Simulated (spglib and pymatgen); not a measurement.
## CsCrCl$_{3}$: one structure

```cif
data_Cl6Cr2Cs2
_chemical_formula_sum 'Cs2 Cr2 Cl6'
_space_group_name_H-M_alt 'P 1'
_space_group_IT_number 1
_cell_length_a 7.29086
_cell_length_b 7.29086
_cell_length_c 6.25959
_cell_angle_alpha 91.492
_cell_angle_beta 91.492
_cell_angle_gamma 59.677
loop_
_space_group_symop_operation_xyz
  'x, y, z'
loop_
_atom_site_label
_atom_site_type_symbol
_atom_site_fract_x
_atom_site_fract_y
_atom_site_fract_z
_atom_site_occupancy
Cs1 Cs 0.33257 0.33257 0.25065 1
Cs2 Cs 0.66743 0.66743 0.74935 1
Cr1 Cr 0.00000 0.00000 0.00000 1
Cr2 Cr 0.00000 0.00000 0.50000 1
Cl1 Cl 0.16038 0.16038 0.70891 1
Cl2 Cl 0.83962 0.83962 0.29109 1
Cl3 Cl 0.30919 0.84375 0.23240 1
Cl4 Cl 0.69081 0.15625 0.76760 1
Cl5 Cl 0.15625 0.69081 0.76760 1
Cl6 Cl 0.84375 0.30919 0.23240 1
```

**Question.** Reduce this cell to its standard setting and name the space group.

**Answer.** Monoclinic, point group 2/m, Pearson symbol mS20; the primitive cell holds 10 atoms. Sites, in one of the equivalent choices of origin:

Space group C2/m (No. 12); a = 12.6486 Å, b = 7.2553 Å, c = 6.2596 Å, α = γ = 90.00°, β = 91.72°

```csv
atom,site,symmetry,x,y,z
Cs,4i,m,0.3326,0.0000,0.2507
Cr,2a,2/m,0.0000,0.0000,0.0000
Cr,2c,2/m,0.5000,0.5000,0.5000
Cl,4i,m,0.1604,0.0000,0.7089
Cl,8j,1,0.0765,0.2327,0.2324
```

Structure: Materials Project mp-29616, relaxed with DFT. (spglib and pymatgen; tolerance 0.01 Å.)
